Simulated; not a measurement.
# What KNbTe3 (built on the sites of a database entry of KNbO3) distorts into

Which phase does KNbTe3 (built on the sites of a database entry of KNbO3) fall into along its unstable mode, and how much energy does it gain?

Method: DFT PBEsol, scalar-relativistic, plane waves, PAW.

Most raw output is cut from this account.

The structure was built from a prototype and need not be the compound's stable phase.

## 1. Set-up

Symmetry: P4mm, No. 99, tetragonal system. Conventional cell: a = 5.330 Å, b = 5.330 Å, c = 5.746 Å, α = 90.00°, β = 90.00°, γ = 90.00°. Nearest to K lie 12 Te at 3.80 to 4.00 Å. Nearest to Nb lie 6 Te at 2.52 to 3.22 Å. Nearest to Te lie 2 Nb at 2.52 to 3.22 Å and 4 K at 3.80 Å. Te has 2 Nb at 2.76 Å and 4 K at 3.84 to 4.00 Å nearest. Farther neighbours and most contacts between anions are not listed.

## 2. Linear response at the zone centre

The cell comes from relaxations at this level that are not shown. The zone centre is the only wavevector solved here; it holds the modes that light can see, as far as symmetry allows. No field response is asked, since the mesh shows no gap.

Contents of input.yaml:

```yaml
crystal:
  lattice:
    - [5.3301322801, 0.0, 0.0]
    - [0.0, 5.3301322801, 0.0]
    - [0.0, 0.0, 5.7464809201]
  atoms:
    - { symbol: K, position: [0.0, 0.0, -0.0260433581] }
    - { symbol: Nb, position: [0.5, 0.5, 0.6207267581] }
    - { symbol: Te, position: [0.5, 0.5, 0.0601097892] }
    - { symbol: Te, position: [0.5, 0.0, 0.4936034054] }
    - { symbol: Te, position: [0.0, 0.5, 0.4936034054] }
kpoints:
  mp_grid: { grid: [8, 8, 6] }
hamiltonian:
  xc: pbesol
scf:
  occupations: { method: methfessel_paxton, width: 0.2 }
output:
  eigenvalues: true
phonons:
  method: dfpt
```

Started as:

```console
dft run input.yaml --threads 8 --pin off --max-ram 14336MiB --backend cpu --events-out ev --progress --plain --runs-dir out
```

The job ended after 2.9 min (8 threads of Arm Neoverse N1, shared host; peak memory 2.6 GiB).

This step gave:

* volume per atom: 32.65 Å³
* gap on the k-mesh: 0 eV
* sum-rule residual before enforcement: 9.92e-5 eV/Å²
* point group: 4mm
* highest optical mode at the zone centre (no LO-TO term): 247.2 cm⁻¹
* lowest optical zone-centre mode: -32.47 cm⁻¹

Patterns of degenerate modes are one choice out of their space. Modes at Γ, with each element's share of the kinetic energy (negative means imaginary):

```csv
mode,frequency (cm⁻¹),symmetry,K %,Nb %,Te %
1,-32.5,E,0,18,82
2,-32.5,E,0,18,82
3,0.0,acoustic,8,18,74
4,0.0,acoustic,8,18,74
5,0.0,acoustic,8,18,74
6,51.6,B1,0,0,100
7,60.3,A1,89,5,7
8,61.6,E,37,22,41
9,61.6,E,37,22,41
10,78.8,E,55,5,39
11,78.8,E,55,5,39
12,84.1,A1,4,21,76
13,182.0,E,0,36,64
14,182.0,E,0,36,64
15,247.2,A1,0,57,43
```

Displacements in mode 1 (-32.5 cm⁻¹), the largest set to 1:
```
K1  -0.03  0.00  0.00
Nb2 -0.60  0.10  0.00
Te3 -0.36  0.06  0.00
Te4  1.00  0.03  0.00
Te5 -0.20 -0.17  0.00
```

Displacements in mode 9 (61.6 cm⁻¹), the largest set to 1:
```
K1   1.00  0.00  0.00
Nb2 -0.50  0.00  0.00
Te3  0.48  0.00  0.00
Te4 -0.10  0.00  0.00
Te5 -0.32  0.00  0.00
```

Before it was imposed, the acoustic sum rule was missed by 9.9e-5 eV/Å². Small misses are needed for a sound result but don't prove that mesh and cutoff are converged. The lowest optical mode is imaginary, 32.5i cm⁻¹, so the energy falls along it.

## 3. The mode frozen in, largest atomic shift 0 Å

The mode followed lies at Γ with frequency 32.5i cm⁻¹ and is 2-fold degenerate, the softest among the wavevectors solved. At small amplitude the distorted cell has space group no. 6 by a symmetry search on the positions. The undistorted cell that holds it gives the zero of energy on the same k mesh.

input.yaml, the sections that differ from step 2:

```yaml
crystal:
  lattice:
    - [5.3301322801, 0.0, 0.0]
    - [0.0, 5.3301322801, 0.0]
    - [0.0, 0.0, 5.7464809201]
  atoms:
    - { symbol: K, position: [0.0, 0.0, 0.9739566419] }
    - { symbol: Nb, position: [0.5, 0.5, 0.6207267581] }
    - { symbol: Te, position: [0.5, 0.5, 0.0601097892] }
    - { symbol: Te, position: [0.5, 0.0, 0.4936034054] }
    - { symbol: Te, position: [0.0, 0.5, 0.4936034054] }
output:
  forces: true
  stress: true
  eigenvalues: true
# kpoints, hamiltonian, scf: as in step 2
# phonons: removed
```

It took 8.2 s on 8 threads; peak memory 0.78 GiB; 63 s of CPU time.

This step gave:

```
pressure                         : -0.001329 GPa
energy from the undistorted cell : 0 meV/atom
```

The run ends at a pressure of 0.00 GPa, with forces up to 6.3e-4 eV/Å.

## 4. The mode frozen in, largest atomic shift 0.32 Å

The atoms are moved along the unstable eigenvector, the largest shift by 0.32 Å, with the cell fixed.

Contents of input.yaml:

```yaml
crystal:
  lattice:
    - [5.3301322801, 0.0, 0.0]
    - [0.0, 5.3301322801, 0.0]
    - [0.0, 0.0, 5.7464809201]
  atoms:
    - { symbol: K, position: [0.0, 0.0015532601, 0.9739566419] }
    - { symbol: Nb, position: [0.5, 0.5358736096, 0.6207267581] }
    - { symbol: Te, position: [0.5, 0.5215543268, 0.0601097892] }
    - { symbol: Te, position: [0.5, 0.0118859648, 0.4936034054] }
    - { symbol: Te, position: [0.0, 0.4399639665, 0.4936034054] }
kpoints:
  mp_grid: { grid: [8, 8, 6] }
hamiltonian:
  xc: pbesol
scf:
  occupations: { method: methfessel_paxton, width: 0.2 }
output:
  forces: true
  stress: true
  eigenvalues: true
  write_density: true
  write_potential: true
  elf: true
  volumetric_format: npy
```

Elapsed: 25 s, on 8 threads; peak memory 1.1 GiB; 3.2 min of CPU time.

Numbers from this step:

| Property | Result |
| --- | --- |
| pressure | -0.1187 GPa |
| energy from the undistorted cell | -6.927 meV/atom |

The energy, extrapolated to zero smearing, is -6.93 meV/atom against the undistorted cell.

The run ends at a pressure of -0.12 GPa, with forces up to 0.14 eV/Å.

## 5. Energy along the mode, all amplitudes (two of the runs are shown above)

An imaginary frequency means negative curvature, so the energy should fall and then rise again as anharmonic terms take over.

This step gave:

```
depth at the lowest point sampled  : 6.927 meV/atom
largest atomic shift at that point : 0.32 Å
```

Table of energy from the parent by largest atomic shift:

```csv
largest atomic shift (Å),energy from the parent (meV/atom)
0.000,0
0.040,-0.099
0.080,-0.41
0.140,-1.34
0.220,-3.46
0.320,-6.93
0.450,-6.04
0.600,18.8
```

Displacement at unit largest shift by atom:

```csv
atom,x (Å),y (Å),z (Å),size
K1,0.00,0.03,0.00,0.03
Nb2,0.00,0.60,0.00,0.60
Te3,0.00,0.36,0.00,0.36
Te4,0.00,0.20,0.00,0.20
Te5,0.00,-1.00,0.00,1.00
```

The lowest of the steps tried is at 0.32 Å, 6.93 meV/atom below the parent; the bottom of the well need not coincide with a step.

## 6. Relaxing from the distorted cell

Starting from the lowest point found, all atoms and the cell are let go, so that strain and other modes of the same symmetry can join in.

input.yaml, as its differences from that of step 4:

```diff
@@ -21,5 +21,6 @@
   eigenvalues: true
-  write_density: true
-  write_potential: true
-  elf: true
-  volumetric_format: npy
+relax:
+  adjacent_minimum: "off"
+  f_tol: 0.002
+  max_steps: 120
+  cell: { stress_tol: 0.03 }
```

Elapsed: 5.7 min, on 8 threads; peak memory 1.3 GiB; 44 min of CPU time.

Step by step:

```csv
step,energy less that of the first step (eV),largest force component (eV/Å),pressure (GPa),volume (Å³)
1,0.0000,0.1327,-0.12,163.26
2,-0.0183,0.2508,-0.14,162.16
3,-0.0264,0.1800,0.03,160.95
4,-0.0332,0.1187,0.07,161.26
5,-0.0382,0.0395,0.00,161.36
6,-0.0419,0.0627,0.05,161.24
7,-0.0441,0.0529,-0.01,161.19
8,-0.0463,0.0618,-0.04,161.41
9,-0.0477,0.0197,-0.01,161.10
10,-0.0481,0.0281,-0.01,160.98
11,-0.0457,0.0959,0.05,160.92
12,-0.0482,0.0197,-0.01,160.98
13,-0.0481,0.0158,0.03,160.86
14,-0.0482,0.0043,0.00,160.92
15,-0.0482,0.0020,0.00,160.93
16*,-0.0480,0.0019,0.00,160.93
```

Relaxation steps marked * repeat the geometry before them on a plane-wave basis chosen anew for their cell, so energy and pressure can jump there. Relaxation steps 11, 13 were tried and not accepted.

Forces are held to the 2 operations that the run works with; a distortion that breaks them can't arise in this run.

```csv
cell as run,before,after,change
a (Å),5.330,5.276,-1.0 %
b (Å),5.330,5.535,+3.8 %
c (Å),5.746,5.512,-4.1 %
α (°),90.00,89.13,-1.0 %
volume (Å³/atom),32.65,32.19,-1.4 %
```

The atoms that moved most (Å, as changes of fractional coordinates times the final cell):

```csv
atom,dx,dy,dz,length
Nb2,0.000,0.183,-0.177,0.254
Te4,0.000,0.103,0.224,0.247
K1,0.000,-0.161,0.179,0.241
Te5,0.000,0.009,-0.182,0.182
Te3,0.000,-0.134,-0.044,0.141
```

Numbers from this step:

```
pressure        : -0.001126 GPa
volume per atom : 32.19 Å³
```

The distorted start has space group Pm; the relaxation ends in Pm.

## 7. The new phase in its own primitive cell

The relaxed structure is symmetrised, reduced to its primitive cell and relaxed tightly, as its phonons need.

Contents of input.yaml:

```yaml
crystal:
  lattice:
    - [5.5120529979, 0.0, 0.0]
    - [0.0, 5.2756333237, 0.0]
    - [-0.0836230613, 0.0, 5.5342703232]
  atoms:
    - { symbol: K, position: [0.006663037, 0.0, 0.0277934373] }
    - { symbol: Nb, position: [0.5884379738, 0.5, 0.4308471764] }
    - { symbol: Te, position: [0.0522450124, 0.5, 0.5025552892] }
    - { symbol: Te, position: [0.5341107597, 0.5, 0.9698131673] }
    - { symbol: Te, position: [0.4605432171, 0.0, 0.558159802] }
kpoints:
  mp_grid: { grid: [8, 8, 8] }
hamiltonian:
  xc: pbesol
scf:
  occupations: { method: methfessel_paxton, width: 0.2 }
output:
  forces: true
  stress: true
  eigenvalues: true
relax:
  adjacent_minimum: "off"
  f_tol: 0.001
  max_steps: 60
  cell: { stress_tol: 0.01 }
```

The job ended after 5.1 min (8 threads; peak memory 1.3 GiB; 40 min of CPU time).

The steps of the relaxation:

```csv
step,energy less that of the first step (eV),largest force component (eV/Å),pressure (GPa),volume (Å³)
1,0.0000,0.0142,0.00,160.93
2,-0.0001,0.0152,0.00,160.96
3,-0.0002,0.0075,-0.01,160.98
4,-0.0003,0.0085,0.00,160.95
5,-0.0003,0.0278,-0.02,161.01
6,-0.0004,0.0054,0.00,160.97
7,-0.0005,0.0011,0.00,160.98
8,-0.0005,0.0030,0.00,160.96
9,-0.0005,0.0020,0.00,160.96
10,-0.0005,0.0001,0.00,160.96
11*,-0.0005,0.0001,0.00,160.96
```

Relaxation steps marked * repeat the geometry before them on a plane-wave basis chosen anew for their cell, so energy and pressure can jump there. Relaxation step 5 was tried and not accepted.

Forces are held to the 2 operations that the run works with; a distortion that breaks them can't arise in this run.

```csv
cell as run,before,after,change
a (Å),5.512,5.525,+0.2 %
b (Å),5.276,5.274,-0.0 %
c (Å),5.535,5.525,-0.2 %
volume (Å³/atom),32.19,32.19,+0.0 %
```

The atoms that moved most (Å, as changes of fractional coordinates times the final cell):

```csv
atom,dx,dy,dz,length
Te3,0.012,0.000,-0.032,0.034
K1,-0.022,0.000,-0.023,0.032
Te5,0.019,0.000,0.023,0.029
Te4,-0.026,0.000,0.012,0.029
Nb2,0.018,0.000,0.020,0.027
```

The relaxed structure:

```cif
data_structure
_symmetry_space_group_name_H-M 'P 1'
_symmetry_Int_Tables_number 1
_cell_length_a 5.5249
_cell_length_b 5.2739
_cell_length_c 5.5248
_cell_angle_alpha 90.000
_cell_angle_beta 90.863
_cell_angle_gamma 90.000
_cell_volume 160.96
loop_
_atom_site_label
_atom_site_type_symbol
_atom_site_fract_x
_atom_site_fract_y
_atom_site_fract_z
_atom_site_occupancy
K1 K 0.00259 0.00000 0.02360 1
Nb2 Nb 0.59183 0.50000 0.43444 1
Te3 Te 0.05424 0.50000 0.49682 1
Te4 Te 0.52937 0.50000 0.97201 1
Te5 Te 0.46397 0.00000 0.56230 1
```

This step gave:

| Quantity | Value |
| --- | --- |
| pressure | -0.001472 GPa |

The largest force component left is 0.14 meV/Å and the pressure is -0.001 GPa, within the tolerances set. The cell now holds 32.19 Å³/atom.

## 8. Modes of the new phase, k-mesh 8×8×8

A relaxed structure may still be a saddle point, so its zone-centre modes are computed. No field response is asked, since the mesh shows no gap.

Contents of input.yaml:

```yaml
crystal:
  lattice:
    - [5.5249044484, 0.0, 0.000288743]
    - [0.0, 5.2739416695, 0.0]
    - [-0.0835281231, 0.0, 5.5241523095]
  atoms:
    - { symbol: K, position: [0.0025886942, 0.0, 0.0235952965] }
    - { symbol: Nb, position: [0.5918275112, 0.5, 0.4344391762] }
    - { symbol: Te, position: [0.0542422228, 0.5, 0.4968248651] }
    - { symbol: Te, position: [0.5293689358, 0.5, 0.9720113731] }
    - { symbol: Te, position: [0.463972636, 0.0, 0.5622981613] }
kpoints:
  mp_grid: { grid: [8, 8, 8] }
hamiltonian:
  xc: pbesol
scf:
  occupations: { method: methfessel_paxton, width: 0.2 }
output:
  eigenvalues: true
phonons:
  method: dfpt
```

The job ended after 8 min (8 threads; peak memory 3.8 GiB; 60 min of CPU time).

Numbers from this step:

```
sum-rule residual before enforcement                    : 8.81e-5 eV/Å²
point group                                             : m
highest optical mode at the zone centre (no LO-TO term) : 227.9 cm⁻¹
lowest optical zone-centre mode                         : 24.36 cm⁻¹
```

Patterns of degenerate modes are one choice out of their space. The modes at Γ (shares of kinetic energy by element, %):

```csv
mode,frequency (cm⁻¹),symmetry,K %,Nb %,Te %
1,0.0,acoustic,8,18,74
2,0.0,acoustic,8,18,74
3,0.0,acoustic,8,18,74
4,24.4,A',12,7,81
5,52.9,A'',0,0,100
6,62.9,A',51,9,40
7,65.1,A',3,6,92
8,71.9,A'',71,16,13
9,78.5,A',30,12,58
10,80.7,A',84,4,13
11,90.8,A'',21,24,54
12,111.0,A',6,17,77
13,171.4,A'',0,42,58
14,225.8,A',0,56,44
15,227.9,A',0,53,47
```

Displacements in mode 4 (24.4 cm⁻¹), the largest set to 1:
```
K1   0.83  0.00  0.84
Nb2 -0.43  0.00 -0.43
Te3 -0.35  0.00  0.99
Te4  1.00  0.00 -0.33
Te5 -0.60  0.00 -0.61
```

Displacements in mode 10 (80.7 cm⁻¹), the largest set to 1:
```
K1   1.00  0.00 -0.98
Nb2 -0.13  0.00  0.13
Te3 -0.16  0.00  0.11
Te4 -0.12  0.00  0.16
Te5  0.07  0.00 -0.07
```

Before it was imposed, the acoustic sum rule was missed by 8.8e-5 eV/Å². Small misses are needed for a sound result but don't prove that mesh and cutoff are converged. The lowest optical mode is real, 24.4 cm⁻¹.

## 9. Results

| Quantity | Value |
| --- | --- |
| unstable mode of the parent | q = (0, 0, 0), 32i cm⁻¹ |
| depth at the lowest point sampled | 6.93 meV/atom |
| largest atomic shift at that point | 0.32 Å |
| space group reached (within 0.01 Å) | Amm2 |
| energy gained over the parent (first relaxation, on the mesh of the frozen mode) | 16.8 meV/atom |
| volume per atom, phase reached | 32.2 Å³ |
| lowest optical zone-centre mode, phase reached | 24.4 cm⁻¹ |
| highest optical mode at the zone centre (no LO-TO term), phase reached | 228 cm⁻¹ |

Along this mode the structure falls into Amm2, 16.8 meV/atom below the parent. At the parent's cell the well is 6.927 meV/atom deep on the steps tried, with its lowest point at a shift of 0.32 Å. Relaxing atoms and cell changes the gain by +9.87 meV/atom against the lowest step (energies at zero smearing). The new phase has no imaginary mode at the zone centre of its cell; other wavevectors were not checked. Of the 3 patterns followed to their end from this parent, this one reaches the lowest energy. Each path keeps the symmetry of its pattern, so a lower phase may lie along a pattern not tried. With no gap, or one that is small against the smearing, the frequencies hang on the k mesh and the smearing, most of all near Kohn anomalies. Spin-orbit coupling is left out, which can matter for the heavy elements here. The starting cell was built on a prototype and not taken from a measurement, so the phase need not exist.

[Logs are printed without paths, hosts, clocks, repeated set-up lines and the standing remarks that a program may print on its own settings, such as how far it seeks lower states.]

[Hosts, paths, dates, database ids (printed as entryN), source tags and the programs' standing remarks are cut or masked in the printed files.]
